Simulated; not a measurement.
# Na on Cu(110): change of the work function, part 4 of 4

How does Na on the hollow site change the work function of Cu(110) as the layer fills?

Plane-wave DFT, PBE, built-in PAW.

So far, work function, upper face (eV): step 2 (the clean slab) 4.43; step 3 (37 atoms, coverage 0.111 ML, cell 3x3) 3.31; step 4 (17 atoms, coverage 0.25 ML, cell 2x2) 2.45.

## (5) The covered slab, k-mesh 6×6×1, coverage 0.5 ML (continued)

Relaxation path:

```
step  energy less that of the first step (eV)  largest force component (eV/Å)
   1                                   0.0000                          0.3266
   2                                  -0.0468                          0.2185
   3                                  -0.0747                          0.0786
   4                                  -0.0776                          0.0091
```

The run keeps the 8 symmetry operations that it works with, so distortions that break them were not tested.

The atoms that moved most (Å):

```
atom     dx      dy      dz  length
Na18  0.000   0.000  -0.204   0.204
Na17  0.000   0.000  -0.204   0.204
 Cu8  0.000   0.007   0.009   0.011
Cu16  0.000   0.007   0.009   0.011
Cu12  0.000  -0.007   0.009   0.011
 Cu4  0.000  -0.007   0.009   0.011
 Cu7  0.000   0.000  -0.007   0.007
Cu15  0.000   0.000  -0.007   0.007
```

Final coordinates:

```xyz
18
Lattice="7.2200 0.0000 0.0000 0.0000 5.1053 0.0000 0.0000 0.0000 23.9244" Properties=species:S:1:pos:R:3
Cu    1.8050    1.2763    9.0000
Cu    0.0000    0.0000   10.2763
Cu    1.8050    1.2763   11.6228
Cu    0.0000   -0.0069   12.8040
Cu    1.8050    3.8290    9.0000
Cu    0.0000    2.5527   10.2763
Cu    1.8050    3.8290   11.6213
Cu    0.0000    2.5596   12.8040
Cu    5.4150    1.2763    9.0000
Cu    3.6100    0.0000   10.2763
Cu    5.4150    1.2763   11.6228
Cu    3.6100   -0.0069   12.8040
Cu    5.4150    3.8290    9.0000
Cu    3.6100    2.5527   10.2763
Cu    5.4150    3.8290   11.6213
Cu    3.6100    2.5596   12.8040
Na    1.8050    1.2763   14.7206
Na    5.4150    1.2763   14.7206
```

The relaxation took 4 steps and lowered the energy by 0.078 eV; the largest force on the free atoms ends at 0.0091 eV/Å.

The covered face has 2.12 eV, -2.32 eV against the clean one; the bare back face has moved by -0.02 eV, a measure of how thin the slab is.

## (6) Adsorbate added, k-mesh 12×12×1, coverage 1 ML

System of this step: Na/Cu(110). The cell holds 5 atoms: 4 Cu and 1 Na. Cell: a = 3.610 Å, b = 2.553 Å, c = 23.924 Å, α = 90.0°, β = 90.0°, γ = 90.0°. Vacuum lies along c.

Another coverage, to see how the dipoles act on each other as their distance changes.

input.yaml

```yaml
crystal:
  lattice:
    - [3.61, 0.0, 0.0]
    - [0.0, 2.5526554801, 0.0]
    - [0.0, 0.0, 23.9244019817]
  atoms:
    - { symbol: Cu, position: [0.5, 0.5, 0.3761849515] }
    - { symbol: Cu, position: [0.0, 0.0, 0.429533317] }
    - { symbol: Cu, position: [0.5, 0.5, 0.4860600354] }
    - { symbol: Cu, position: [0.0, 0.0, 0.5348113133] }
    - { symbol: Na, position: [0.5, 0.5, 0.6238150485] }
kpoints:
  mp_grid: { grid: [12, 12, 1] }
hamiltonian:
  xc: pbe
scf:
  occupations: { method: fermi_dirac, width: 0.1 }
  convergence: { dr2_threshold: 1.0e-08 }
efield:
  axis: 3
  dipole_correction: true
  ramp_position: 0.97
  ramp_width: 0.06
relax:
  f_tol: 0.02
  max_steps: 60
  constraints: [{ sites: [0, 1] }]
output:
  write_potential: true
  write_density: true
  volumetric_format: npy
```

Run with:

```
> dft run input.yaml --threads 4 --pin off --max-ram 16384MiB --backend cpu --events-out ev --progress --plain --runs-dir out
```

Numbers of over 12 decimals in the logs are rounded to 6 here.

What it wrote:

```text
[...]
Crystal: 5 atoms, lattice volume = 220.465 Å³
Basis set: ecut = 420 eV, 4343 PW (Γ), exchange–correlation on 50×36×320 points (8 copies of the dense FFT grid, shifted against one another)
Bands: 51, of which v1, the nominal top of the filled ones, is band 43 counted from 1 (42 counted from 0)
Symmetry: 4 space group operations
[...]
F+E_penalty+E_count = -27985.49506137 eV   max|allowed force component| = 1.137e-2 eV/Å
  atoms:
    - { symbol: Cu, position: [0.5, 0.5, 0.376185] }
    - { symbol: Cu, position: [0.0, 0.0, 0.429533317] }
    - { symbol: Cu, position: [0.5, 0.5, 0.484843] }
    - { symbol: Cu, position: [1.0262610019729452e-18, 0.0, 0.535741] }
    - { symbol: Na, position: [0.5, 0.5, 0.618204] }
[key lines of the parts left out:]
SCF converged after 10 iterations
Free energy (F): -27985.495061 eV
Fermi energy:    1.574114 eV
Dipole field:    D = 0.060018 V/Å  (p = 0.073124 e·Å, saw-weighted, corrected)
Work function:   Φ+ = 2.9459 eV   Φ− = 4.3818 eV
```

The job ended after 98 s (4 threads of Arm Neoverse N1, shared host; peak memory 0.77 GiB; 6.4 min of CPU time).

Step by step:

| step | energy less that of the first step (eV) | largest force component (eV/Å) |
| --- | --- | --- |
| 1 | 0.0000 | 0.2844 |
| 2 | -0.0126 | 0.1562 |
| 3 | -0.0166 | 0.0825 |
| 4 | -0.0174 | 0.0114 |

The run keeps the 4 symmetry operations that it works with, so distortions that break them were not tested.

The atoms that moved most (Å):

```
atom     dx     dy      dz  length
 Na5  0.000  0.000  -0.134   0.134
 Cu3  0.000  0.000  -0.029   0.029
 Cu4  0.000  0.000   0.022   0.022
```

The relaxed structure:

```xyz
5
Lattice="3.6100 0.0000 0.0000 0.0000 2.5527 0.0000 0.0000 0.0000 23.9244" Properties=species:S:1:pos:R:3
Cu    1.8050    1.2763    9.0000
Cu    0.0000    0.0000   10.2763
Cu    1.8050    1.2763   11.5996
Cu    0.0000    0.0000   12.8173
Na    1.8050    1.2763   14.7902
```

The relaxation took 4 steps and lowered the energy by 0.017 eV; the largest force on the free atoms ends at 0.011 eV/Å.

The covered face has 2.95 eV, -1.49 eV against the clean one; the bare back face has moved by -0.05 eV, a measure of how thin the slab is.

## (7) Work function against coverage

This step: plane-wave DFT, PBE, built-in PAW; work function against coverage.

The runs are now put side by side.

This step gave:

| Item | Value |
| --- | --- |
| work function of the clean face | 4.434 eV |
| largest change of the work function | -2.317 eV |

The work function of the covered face by coverage:

```csv
coverage (adsorbates/nm²),work function of the covered face (eV)
0.00,4.43
1.21,3.31
2.71,2.45
5.43,2.12
10.85,2.95
```

The dipole per adsorbate comes from the change of the cell's dipole. Coverage, by row:

```
coverage (1/nm²)  coverage (ML)  work function (eV)  change (eV)  dipole per adsorbate, positive end outwards (debye)  mean height of the added atoms over the highest substrate atom (Å)
           1.206         0.1111               3.308       -1.126                                                2.548                                                                1.95
           2.713           0.25               2.454        -1.98                                                1.966                                                               1.891
           5.426            0.5               2.117       -2.317                                                1.121                                                               1.917
           10.85              1               2.946       -1.488                                                0.353                                                               1.973
```

## (8) Summary of results

```
work function of the clean face                        : 4.43 eV
work function at 0.11 ML                               : 3.31 eV
work function at 0.25 ML                               : 2.45 eV
work function at 0.5 ML                                : 2.12 eV
work function at 1 ML                                  : 2.95 eV
dipole per adsorbate at 0.11 ML, positive end outwards : 2.55 D
```

Na lowers the work function of Cu(110) at the lowest coverage, by 1.13 eV: the adsorbate layer has its positive end outwards. The dipole per adsorbate falls from 2.55 to 0.35 D as the layer fills. Neighbouring dipoles depolarise each other, and heights and bonding change with coverage too. The work function passes a minimum near 0.5 ML among the coverages run and rises again. At the highest coverage the adsorbates are pressed to about 2.6 Å, closer than unbonded atoms of this kind usually come, so a real layer may not reach it. The slab has 4 layers, at the tabulated experimental lattice constant, one starting site was run, and quantum-size effects of a slab this thin can reach one or two tenths of an eV.

[Logs are printed without paths, hosts, clocks, repeated set-up lines and the standing remarks that a program may print on its own settings, such as how far it seeks lower states.]

[Hosts, paths, dates, database ids (printed as entryN), source tags and the programs' standing remarks are cut or masked in the printed files.]

[Maps of the electrostatic potential energy from the program leave out the sawtooth potential of an applied field or a dipole correction, so their vacuum need not be flat; planar profiles and work functions include it.]
